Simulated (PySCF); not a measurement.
Gas-phase reaction: Sn(OH)2 + SnH2F2 ⇌ SnH4 + SnO2 + 2 F

Computed with PySCF (xtb for GFN2) and rigid-rotor harmonic-oscillator thermochemistry at 1 bar. † marks an energy on the PBE0/def2-TZVP geometry and frequencies; other levels use their own. Open shells (unrestricted): F (multiplicity 2); the rest are closed-shell singlets. GFN2 has no spin-polarisation term. Spin-orbit splitting is ignored; it lowers the true energy and changes the entropy of F. Sn: scalar-relativistic def2 core potential, no spin-orbit coupling. Sn(OH)2, SnH2F2, SnO2: computed as isolated molecules; such fragments, hydroxides, amides, oligomers or adducts are transient or little studied in the gas.

PBE0/def2-SVP† gives ΔH°(298 K) = 1191 kJ.

### Question
What do ωB97X-V/def2-TZVP†, GFN2-xTB, M06-2X/def2-TZVP† give?

### Answer
ωB97X-V/def2-TZVP†: 1218 kJ; GFN2-xTB: 1105 kJ; M06-2X/def2-TZVP†: 1268 kJ. For scale, ΔH°(298 K) is 1191 kJ at this level, 1226 kJ at ωB97M-V/def2-TZVP†, and runs from 1035 to 1347 kJ over the 18 levels computed.
